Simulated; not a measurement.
Input (SVWN5/def2-TZVP):

Input for the program:
```yaml
crystal:
  periodic: [false, false, false]
  atoms:
    - {symbol: Sc, position_ang: [-0.00000000, -0.00000000, -1.86939877]}
    - {symbol: I, position_ang: [0.00000000, 0.00000000, 0.74070517]}
basis:
  gaussian:
    orbitals: def2-TZVP
hamiltonian:
  xc: {name: SVWN5}
relax: {f_tol: 0.003, max_steps: 100}
```

Output:

```
Functional definition: SVWN5
integrals: 0.03 GiB planned
815 factors; their error is unknown
mean field: 0.22 GiB planned
mean field evaluation 1: about -28724.2469 eV, gradient 6.9e1 eV
mean field evaluation 2: about -28702.7718 eV, gradient 1.2e2 eV
mean field evaluation 4: about -28735.9140 eV, gradient 2.1e1 eV
mean field evaluation 8: about -28737.0398 eV, gradient 1.3e0 eV
mean field evaluation 16: about -28731.8667 eV, gradient 3.6e1 eV
mean field evaluation 32: about -28731.8621 eV, gradient 3.6e1 eV
mean field evaluation 64: about -28733.9825 eV, gradient 1.1e1 eV
mean field -28737.00252159 eV, -1056.0653640284 hartree, gradient 2.3e-5 eV, S^2 0.000000; 8 other end points of the search recorded, 0 dependent functions left out
the calculation of the forces begins
reference -28737.00255117 eV, -1056.0653651156 hartree; 23, 23 occupied and 72, 72 virtual orbitals, 815 factors
relax step   1: F+E_penalty+E_count = -28737.00252159 eV  Δ(F+E_penalty+E_count) = +0.000e0 eV  max|allowed force component| = 6.974e-1 eV/Å  Δτ_max = 0.0000 Å  (307 SCF iters, accepted)
these checks for a lower state are left out or cut short: starts, cluster_reference, orbital_swaps, neighbouring_geometries, increment
integrals: 0.03 GiB planned
815 factors; their error is unknown
mean field: 0.23 GiB planned
mean field evaluation 96: about -28737.0256 eV, gradient 1.1e-5 eV
mean field -28737.02564166 eV, -1056.0662136755 hartree, gradient 1.1e-5 eV, S^2 0.000000; 0 other end points of the search recorded, 0 dependent functions left out
the calculation of the forces begins
reference -28737.02567110 eV, -1056.0662147574 hartree; 23, 23 occupied and 72, 72 virtual orbitals, 815 factors
relax step   2: F+E_penalty+E_count = -28737.02564166 eV  Δ(F+E_penalty+E_count) = -2.312e-2 eV  max|allowed force component| = 3.127e-1 eV/Å  Δτ_max = 0.0510 Å  (34 SCF iters, accepted)
these checks for a lower state are left out or cut short: starts, cluster_reference, orbital_swaps, neighbouring_geometries, increment
integrals: 0.03 GiB planned
815 factors; their error is unknown
mean field: 0.23 GiB planned
mean field -28737.02975418 eV, -1056.0663648079 hartree, gradient 9.1e-6 eV, S^2 0.000000; 0 other end points of the search recorded, 0 dependent functions left out
the calculation of the forces begins
reference -28737.02978367 eV, -1056.0663658915 hartree; 23, 23 occupied and 72, 72 virtual orbitals, 815 factors
relax step   3: F+E_penalty+E_count = -28737.02975418 eV  Δ(F+E_penalty+E_count) = -4.113e-3 eV  max|allowed force component| = 4.491e-2 eV/Å  Δτ_max = 0.0158 Å  (33 SCF iters, accepted)
these checks for a lower state are left out or cut short: starts, cluster_reference, orbital_swaps, neighbouring_geometries, increment
integrals: 0.03 GiB planned
815 factors; their error is unknown
mean field: 0.23 GiB planned
mean field -28737.02984845 eV, -1056.0663682722 hartree, gradient 9.9e-6 eV, S^2 0.000000; 0 other end points of the search recorded, 0 dependent functions left out
the calculation of the forces begins
reference -28737.02987794 eV, -1056.0663693557 hartree; 23, 23 occupied and 72, 72 virtual orbitals, 815 factors
relax step   4: F+E_penalty+E_count = -28737.02984845 eV  Δ(F+E_penalty+E_count) = -9.427e-5 eV  max|allowed force component| = 1.129e-3 eV/Å  Δτ_max = 0.0021 Å  (36 SCF iters, accepted)
integrals: 0.03 GiB planned
815 factors; their error is unknown
mean field: 0.23 GiB planned
mean field evaluation 128: about -28737.0293 eV, gradient 2.2e-1 eV
mean field evaluation 160: about -28731.8195 eV, gradient 3.6e1 eV
mean field evaluation 192: about -28736.0085 eV, gradient 5.1e0 eV
mean field -28737.02984845 eV, -1056.0663682722 hartree, gradient 1.9e-5 eV, S^2 0.000000; 8 other end points of the search recorded, 0 dependent functions left out
the calculation of the forces begins
reference -28737.02987794 eV, -1056.0663693557 hartree; 23, 23 occupied and 72, 72 virtual orbitals, 815 factors
Total energy: -28737.02987794 eV, -1056.0663693557 hartree
Atom 0 at    -0.000000     0.000000    -1.832032 Å, force     0.000000     0.000000    -0.001129 eV/Å
Atom 1 at     0.000000    -0.000000     0.703339 Å, force    -0.000000    -0.000000     0.001129 eV/Å
Dipole moment:     0.000000    -0.000000    -0.477105 e Å
```
